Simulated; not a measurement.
HNa, triplet, at the geometry of the source list (a higher spin typed on purpose: for a closed-shell molecule this is an excited state); the program with CAM-B3LYP/6-311++G**.

Input for the program:
Input for the program:
```yaml
crystal:
  periodic: [false, false, false]
  atoms:
    - {symbol: Na, position_ang: [0.43450000, 0.13180000, -0.63540000]}
    - {symbol: H, position_ang: [-0.43450000, -0.13180000, 0.63540000]}
basis:
  gaussian:
    orbitals: 6-311++G__.json
hamiltonian:
  xc: cam_b3lyp
magnetization: {spin_polarized: true, initial_magnetization: 2}
```
The basis file holds 6-311++G** in the JSON format of the Basis Set Exchange.

What the program printed (banner, timings and long lists left out):

```
Functional definition: CAM-B3LYP
336 factors; their error is unknown
148 factors; integrals over basis functions are off by at most 3.4e-5 eV
mean field evaluation 1: about -4427.3354 eV, gradient 2.2e0 eV
mean field evaluation 2: about -4427.4300 eV, gradient 6.1e-1 eV
mean field evaluation 4: about -4427.4395 eV, gradient 3.7e-1 eV
mean field evaluation 8: about -4427.4378 eV, gradient 3.0e-3 eV
mean field evaluation 16: about -4426.7058 eV, gradient 2.6e0 eV
mean field -4427.43784404 eV, -162.7053397433 hartree, gradient 1.7e-5 eV, S^2 2.000052; 1 other end points of the search recorded, 0 dependent functions left out
reference -4427.43794693 eV, -162.7053435243 hartree; 7, 5 occupied and 31, 33 virtual orbitals, 336 factors
Total energy: -4427.43794693 eV, -162.7053435243 hartree
```
